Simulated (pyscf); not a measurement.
9 group-13 steps of one kind (four-centre exchange, closed-shell): barrier in kcal/mol, from the separated reactants or the lowest minimum found. Structures and frequencies: ωB97X-D3(BJ)/def2-SVP in PySCF. Functionals in def2-TZVP; the last column is ωB97M-D3(BJ)/def2-TZVP. Rows were drawn at random from the steps of this kind and element class whose saddle was verified and whose references are stable.

```csv
step,PBE,M06-2X,PBE0-D3(BJ),ωB97M-D3(BJ)
H₂C=CH–B=O + H₂ → HB=O + H₂C=CH₂,56.7,66.9,60.0,66.4
H₂N–AlH–NH₂ + H₃C–SiH₂–SiH₃ → H₃C–Al(NH₂)–NH₂ + H₃Si–SiH₃,27.5,25.8,23.9,27.4
H₂N–B(Cl)–Cl + SiH₄ → H₂N–BH–Cl + H₃Si–Cl,33.6,35.0,32.6,36.0
H₃Si–PH–SiH₃ + GaH₃ → H₃Si–P(SiH₃)–GaH₂ + H₂,10.4,15.2,10.3,18.3
H₂B–OH + H₂C=CH₂ -> H₂C=CH–BH–OH + H₂,29.7,38.0,31.5,38.1
H₂N–B(SiH₃)–Cl + HCl → H₂N–B(Cl)–Cl + SiH₄,23.7,30.8,25.7,31.3
H₂P–InH₂ + SiH₄ -> H₃Si–PH–InH₂ + H₂,50.7,63.1,54.3,63.3
H₂P–GeH₃ + GaH₃ → H₂Ga–PH–GeH₃ + H₂,13.7,18.9,14.5,22.3
H₃Si–AsH–SiH₃ + GaH₃ → H₃Si–As(SiH₃)–GaH₂ + H₂,8.2,11.6,7.8,15.5
```

Differences from the last column (kcal/mol): PBE: mean -7.2, median -7.9, mean size 7.2, lower in 8 of 9; M06-2X: mean -1.5, median -1.0, mean size 1.6, lower in 8 of 9; PBE0-D3(BJ): mean -6.5, median -6.6, mean size 6.5, lower in 9 of 9. PBE is closest for row 2 (0.1 kcal/mol apart) and farthest for row 7 (12.6 kcal/mol). PBE, r²SCAN and M06-2X carry no added dispersion term. The last column is a level with limits of its own. Each barrier is that of the saddle found. Elements up to Kr have no core potential and no relativistic terms here. Elements past Kr carry the def2 core potentials, without spin-orbit coupling.
